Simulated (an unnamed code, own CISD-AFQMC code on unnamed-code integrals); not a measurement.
H2NS, SMILES `[NH+]S` (excited triplet; H–N–S–H torsion 101°) (charge 1, multiplicity 3). This triplet is an excited state, 1.30 eV above the relaxed singlet at the level composite: frozen-core CCSD(T) with HF/cc-pVQZ and the correlation energy extrapolated as X^-3 from cc-pVTZ and cc-pVQZ, plus phaseless AFQMC minus CCSD(T) in cc-pVTZ // PBE0-D3(BJ)/def2-TZVP (unnamed code).

Z-matrix (Å, degrees):
```
N
H 1 1.0285
S 1 1.5752 2 131.16
H 3 1.3717 1 96.90 2 -101.05
```
Charge +1, spin multiplicity 3.

Frozen-core correlation energies in cc-pVTZ at a geometry from PBE0-D3(BJ)/def2-TZVP, on an HF energy of -452.80665 Ha (<S^2> = 2.05). Wave-function levels are from the unnamed code, the walk from an own CISD-AFQMC code on the unnamed code integrals (time step 0.005/Ha, trial state from CCSD amplitudes, largest double 0.05).

```csv
level,correlation energy (mHa)
MP2,-320.5
CCSD,-354.1
CCSD(T),-369.5
```

Question: What correlation energy does phaseless AFQMC give, and where does it lie among these levels?

Answer: -370.7 ± 0.4 mHa (one standard error). AFQMC minus each level: MP2 -50.3 mHa, CCSD -16.6 mHa, CCSD(T) -1.2 mHa.
